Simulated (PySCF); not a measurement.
Gas-phase reaction: 2 (CH3)3SiCl → 2 SiCl + 3 C2H6

Computed with PySCF and rigid-rotor harmonic-oscillator thermochemistry at 1 bar. † marks an energy on the PBE0/def2-TZVP geometry and frequencies; other levels use their own. 6-31G* has spherical d functions here. Open shells (unrestricted): SiCl (multiplicity 2); the rest are closed-shell singlets. Spin-orbit splitting is ignored; it lowers the true energy and changes the entropy of SiCl.

PBE0/def2-SVP† gives ΔH°(298 K) = 698 kJ.

Problem. What do ωB97M-V/def2-TZVP†, HF/6-31G*, HF/def2-TZVP† give?

Solution. ωB97M-V/def2-TZVP†: 746 kJ; HF/6-31G*: 564 kJ; HF/def2-TZVP†: 592 kJ. For scale, ΔH°(298 K) is 698 kJ at this level, 746 kJ at ωB97M-V/def2-TZVP†, and runs from 449 to 807 kJ over the 18 levels computed.
